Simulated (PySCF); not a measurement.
Gas-phase reaction: 4 GeH3F ⇌ Ge2H6 + 3 H2 + 2 GeF2

Computed with PySCF and rigid-rotor harmonic-oscillator thermochemistry at 1 bar. † marks an energy on the PBE0/def2-TZVP geometry and frequencies; other levels use their own. CCSD(T) freezes the core. All species are closed-shell singlets. B3LYP is the form with VWN-RPA correlation. Ge: all electrons, no relativistic terms. CCSD(T) isn't extrapolated to the basis-set limit; its ΔH°(298 K) is 71.3 kJ in def2-SVP and 53.0 kJ in def2-TZVPP. The harmonic model lacks anharmonicity and excited electronic states, which grow with temperature; levels with a mode under 35 cm⁻¹ are left out. Internal rotation in Ge2H6 is treated as a harmonic vibration of one conformer, which makes the entropy rough.

```csv
level,"ΔE electronic, kJ","ΔH°(298 K), kJ","ΔS°(298 K), J/K","ΔG°(1600 K), kJ"
B3LYP/def2-TZVP†,17,-9,225,-405
BLYP/def2-TZVP†,-35,-61,225,-457
CCSD(T)/def2-SVP†,97,71,225,-324
HF/def2-TZVP†,134,108,225,-288
PBE/def2-TZVP†,8,-18,225,-413
PBE0/def2-TZVP,62,36,225,-359
LDA/def2-TZVP†,68,42,225,-353
```
ΔH° is lowest at BLYP/def2-TZVP† and highest at HF/def2-TZVP†. No reference value is set beside these.
